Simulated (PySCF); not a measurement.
Gas-phase reaction: 3 AlH3 + 6 C2H3 (vinyl) = 3 AlH(CH3)2 + 2 C3H3 (propargyl)

Method: PySCF energies plus ideal-gas RRHO corrections (1 bar). † marks an energy on the PBE0/def2-TZVP geometry and frequencies; other levels use their own. 6-31G* has spherical d functions here. Open shells (unrestricted): C2H3 (vinyl) (multiplicity 2), C3H3 (propargyl) (multiplicity 2); the rest are closed-shell singlets. B3LYP is the form with VWN-RPA correlation. Methyl groups turn as free rotors in AlH(CH3)2. AlH3, AlH(CH3)2: computed as isolated molecules; such fragments, hydroxides, amides, oligomers or adducts are transient or little studied in the gas. The harmonic model lacks anharmonicity and excited electronic states, which grow with temperature; levels with a mode under 35 cm⁻¹ are left out.

ΔH° and ΔS° at 298 K: B3LYP/6-31G* -1403 kJ, -583 J/K; PBE/def2-SVP -1465 kJ, -583 J/K; PBE0/def2-QZVP† -1469 kJ, -583 J/K; PBE0/def2-SVP† -1478 kJ, -583 J/K; r2SCAN/def2-TZVP† -1434 kJ, -583 J/K; LDA/def2-TZVP† -1670 kJ, -583 J/K.

Q: With the heat capacities included, give log10 K (1 bar) at 500, 800, 1400, 2000, 2500 K from B3LYP/6-31G*, PBE/def2-SVP, PBE0/def2-QZVP†, PBE0/def2-SVP†, r2SCAN/def2-TZVP†, LDA/def2-TZVP†.

A: 
```
T (K)  B3LYP/6-31G*  PBE/def2-SVP  PBE0/def2-QZVP†  PBE0/def2-SVP†  r2SCAN/def2-TZVP†  LDA/def2-TZVP†
-----  ------------  ------------  ---------------  --------------  -----------------  --------------
500           116.1         122.6            123.0           124.0              119.4           144.0
800            61.2          65.3             65.6            66.2               63.3            78.7
1400           22.1          24.5             24.7            25.0               23.4            32.2
2000            6.6           8.3              8.5             8.7                7.5            13.7
2500           -0.5           0.8              1.0             1.2                0.2             5.2
```
